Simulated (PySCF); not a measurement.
Gas-phase reaction: 2 C3H5 (allyl) + 3 BH3 → 2 B(CH3)3 + BH

Computed with PySCF and rigid-rotor harmonic-oscillator thermochemistry at 1 bar. S°(298 K) at PBE0/def2-TZVP differs from the NASA 1993 table for C3H5 (allyl) (-17 J/mol/K); whether the harmonic model or the table's entry is off was not settled. † marks an energy on the PBE0/def2-TZVP geometry and frequencies. MP2 freezes the core. Open shells (unrestricted): C3H5 (allyl) (multiplicity 2); the rest are closed-shell singlets. Methyl groups turn as free rotors in B(CH3)3. MP2 isn't extrapolated to the basis-set limit; its ΔH°(298 K) is -472.8 kJ in def2-SVP and -480.8 kJ in def2-TZVPP. The harmonic model lacks anharmonicity and excited electronic states, which grow with temperature; levels with a mode under 35 cm⁻¹ are left out. Warning, spin contamination: C3H5 (allyl) (MP2/def2-SVP†).

ΔH° and ΔS° at 298 K: BLYP/def2-TZVP† -320 kJ, -273 J/K; M06-2X/def2-TZVP† -420 kJ, -273 J/K; MP2/def2-SVP† -473 kJ, -273 J/K.

Question: With the heat capacities included, give log10 K (1 bar) at 500, 600, 800, 1200, 2500 K from BLYP/def2-TZVP†, M06-2X/def2-TZVP†, MP2/def2-SVP†.

Answer: 
| T (K) | BLYP/def2-TZVP† | M06-2X/def2-TZVP† | MP2/def2-SVP† |
|---|---|---|---|
| 500 | 19.1 | 29.5 | 35.0 |
| 600 | 13.4 | 22.1 | 26.7 |
| 800 | 6.4 | 12.9 | 16.3 |
| 1200 | -0.7 | 3.6 | 5.9 |
| 2500 | -8.1 | -6.0 | -4.9 |
